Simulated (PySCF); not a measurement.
Si(Br)(OH)3 (BrH₃O₃Si), SMILES Br[Si](O)(O)O. Atoms are numbered in the order given.

```xyz
8

O      0.1922    -2.0155    -0.5683
Si    -0.5260    -0.6723     0.0790
O     -0.8466    -0.9364     1.6811
O     -1.9411    -0.3651    -0.7226
Br     0.8588     1.0972    -0.1292
H      0.5158    -1.9145    -1.4805
H     -0.0640    -1.0089     2.2549
H     -2.3815     0.4689    -0.4828
```
Charge 0, spin multiplicity 1.

The structure is a stationary point at PBE-D3(BJ)/def2-SVP. One conformer was computed; it need not be the lowest.

These are B3LYP/def2-TZVP run with PySCF values and carry that method's errors.

Gas-phase values at a fixed geometry.

**Question.** Estimate the frontier levels, gap, dipole moment and polarisability. (Estimate from the structure and the level; the computed values follow.)

**Answer.** 
```
Quantity                                                                                                        Value
---------------------------------------------------------------------------------------------  ----------------------
highest occupied level                                                                                       -8.35 eV
lowest empty level                                                                                           -0.32 eV
orbital gap                                                                                                   8.04 eV
dipole moment                                                                                                  0.87 D
quadrupole, principal values (traceless, Buckingham form, about the centre of nuclear charge)  -11.19, 5.55, 5.64 D·Å
mean static polarisability                                                                       52.3 bohr³ (7.75 Å³)
polarisability, principal values                                                               48.1, 48.1, 60.7 bohr³
```
